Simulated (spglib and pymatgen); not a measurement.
# SmSnAu: a form to analyse

A powder of SmSnAu is hexagonal.

Simulated powder pattern, Cu Kα, λ = 1.54184 Å (kinematic, ideal powder, no thermal factors, no anomalous dispersion; the 18 strongest lines at most, above 1 %, up to 2θ = 90°):

```csv
2θ (°),I/Imax (%)
23.46,11
24.75,28
32.20,100
38.15,92
42.02,32
45.27,11
46.01,5.7
50.76,28
53.25,6.4
58.04,12
62.88,10
65.23,26
65.65,13
68.94,16
71.60,13
78.54,7.9
81.62,10
87.55,5.8
```

Question: Assign Miller indices and find the cell.

Answer: Centring P, a = 4.7182 Å, b = 4.7182 Å, c = 7.5852 Å, α = 90.00°, β = 90.00°, γ = 120.00°. Lines: 23.46° (0002), 24.75° (1 0 -1 1), 32.20° (1 0 -1 2), 38.15° (1 1 -2 0), 42.02° (1 0 -1 3), 45.27° (1 1 -2 2), 46.01° (2 0 -2 1), 50.76° (2 0 -2 2), 53.25° (1 0 -1 4), 58.04° (2 0 -2 3), 62.88° (1 1 -2 4), 65.23° (2 1 -3 2), 65.65° (1 0 -1 5), 68.94° (3 0 -3 0), 71.60° (2 1 -3 3), 78.54° (2 0 -2 5), 81.62° (2 2 -4 0), 87.55° (1 1 -2 6). The structure behind the pattern has space group P6₃mc (No. 186); the lines alone need not fix it.

Coordinates from mp-4304 of the Materials Project (computed, not measured). By spglib and pymatgen, symprec 0.01 Å.
